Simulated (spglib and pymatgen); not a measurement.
# Lu(Fe₅Si)₂: one structure

This cell was written in a non-standard basis with a shifted origin.

```
CELL_PARAMETERS angstrom
     -2.38824    12.42930    -4.16903
      4.77647     0.00000     0.00000
      4.77647    -8.28620     0.00000
ATOMIC_POSITIONS crystal
  Fe 0.37260 0.11409 0.42837
  Fe 0.58912 0.39757 0.50315
  Fe 0.37260 0.61409 0.92837
  Fe 0.87260 0.76058 0.78188
  Fe 0.37260 0.11409 0.92837
  Fe 0.87260 0.40439 0.63807
  Fe 0.37260 0.61409 0.42837
  Fe 0.15608 0.83061 0.35359
  Fe 0.87260 0.46760 0.07486
  Fe 0.87260 0.82379 0.21867
  Lu 0.87260 0.11409 0.42837
  Si 0.41076 0.07593 0.73561
  Si 0.33444 0.15225 0.12113
```

Task: Reduce this cell to its standard setting and name the space group.

Result: Orthorhombic, point group mmm, Pearson symbol oI26; the primitive cell holds 13 atoms. Sites, in one of the equivalent choices of origin:

Space group Immm (No. 71); a = 4.776 Å, b = 8.286 Å, c = 8.338 Å, α = 90.00°, β = 90.00°, γ = 90.00°

```tsv
atom	site	symmetry	x	y	z
Lu	2a	mmm	0.0000	0.0000	0.0000
Fe	4i	mm2	0.0000	0.0000	0.3583
Fe	4g	m2m	0.0000	0.3535	0.0000
Fe	4h	m2m	0.5000	0.2097	0.0000
Fe	8k	-1	0.2500	0.2500	0.2500
Si	4j	mm2	0.5000	0.0000	0.2309
```

Structure: Materials Project mp-1222514, relaxed with DFT. Analysis: spglib and pymatgen, 0.01 Å.
